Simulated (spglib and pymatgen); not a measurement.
Zn3P6N12Cl structure problem

```cif
data_Cl3N36P18Zn9
_chemical_formula_sum 'Zn9 P18 N36 Cl3'
_space_group_name_H-M_alt 'R3m :H'
_space_group_IT_number 160
_space_group_name_Hall 'R 3 -2"'
_cell_length_a 11.70542
_cell_length_b 11.70542
_cell_length_c 7.20920
_cell_angle_alpha 90.000
_cell_angle_beta 90.000
_cell_angle_gamma 120.000
loop_
_atom_site_label
_atom_site_type_symbol
_atom_site_symmetry_multiplicity
_atom_site_Wyckoff_symbol
_atom_site_fract_x
_atom_site_fract_y
_atom_site_fract_z
_atom_site_occupancy
Zn1 Zn 9 b 0.23756 0.11878 0.11979 1
P1 P 18 c 0.08649 0.41850 0.16614 1
N1 N 9 b 0.18414 0.09207 0.53322 1
N2 N 9 b 0.03338 0.51669 0.24211 1
N3 N 18 c 0.27812 0.00163 0.27536 1
Cl1 Cl 3 a 0.00000 0.00000 0.02571 1
```

Problem. List the strongest reflections for Cu Kα radiation (λ = 1.54184 Å).

Solution. Simulated powder pattern, Cu Kα, λ = 1.54184 Å (kinematic, ideal powder, no thermal factors, no anomalous dispersion; the 30 strongest lines at most, above 1 %, up to 2θ = 90°):

```
2θ (°)  d (Å)  I/Imax (%)                    hkl
------  -----  ----------  ---------------------
15.08   5.875          24             (1 0 -1 1)
15.14   5.853          40             (1 1 -2 0)
21.43   4.146         9.1             (0 2 -2 1)
26.24   3.396          42             (0 1 -1 2)
26.34   3.383         100             (2 1 -3 1)
26.38   3.379          55             (3 0 -3 0)
30.43   2.938          11             (2 0 -2 2)
34.15   2.625          25             (1 2 -3 2)
34.23   2.619          16             (1 3 -4 1)
37.42   2.403          15                 (0003)
37.62   2.391          16             (4 0 -4 1)
40.58   2.223         6.5             (1 1 -2 3)
40.70   2.217          24             (3 1 -4 2)
40.77   2.213          35             (3 2 -5 1)
46.36   1.958          30  (0 3 -3 3)+(3 0 -3 3)
46.47   1.954          23             (2 3 -5 2)
46.53   1.952          12             (0 5 -5 1)
46.55   1.951          12             (3 3 -6 0)
49.21   1.851          16             (2 4 -6 1)
54.30   1.690         7.7             (6 0 -6 0)
61.19   1.515         5.9             (3 3 -6 3)
63.32   1.469          14             (4 0 -4 4)
65.52   1.425         8.7             (3 2 -5 4)
65.77   1.420          11  (3 5 -8 1)+(7 0 -7 1)
67.80   1.382          10  (0 6 -6 3)+(6 0 -6 3)
67.94   1.380         8.2             (6 2 -8 1)
69.68   1.349         7.6             (1 2 -3 5)
70.02   1.344          12  (5 3 -8 2)+(0 7 -7 2)
74.26   1.277         7.2             (6 3 -9 0)
86.25   1.128         7.4  (6 3 -9 3)+(3 6 -9 3)
```

Coordinates from mp-1215763 of the Materials Project (computed, not measured). (spglib and pymatgen; tolerance 0.01 Å.)
